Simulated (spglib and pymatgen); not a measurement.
Ba(Cd₂Pt)₂ in P4₂/mnm

Space group P4₂/mnm (No. 136); a = b = 8.453 Å, c = 4.478 Å, α = β = γ = 90.00°

```
atom  site  symmetry       x       y       z
----  ----  --------  ------  ------  ------
Ba      2a      m.mm  0.0000  0.0000  0.0000
Cd      8i       m..  0.1567  0.5894  0.0000
Pt      4f      m.2m  0.2788  0.2788  0.0000
```

**Question.** What layers does a cut along (001) meet, and what is the surface unit cell?

**Answer.** Surface mesh 8.453 Å × 8.453 Å, angle 90.0°, area 71.46 Å². The stacking repeats (up to a lateral shift) every 4.478 Å. Layers (atoms within 0.1 Å grouped), per mesh:

```
layer  height (Å)       atoms  gap to next (Å)
-----  ----------  ----------  ---------------
1            0.00  Ba Cd4 Pt2             2.24
2            2.24  Ba Cd4 Pt2             2.24
```

Coordinates from mp-1104609 of the Materials Project (computed, not measured). Worked out with spglib and pymatgen to 0.01 Å.
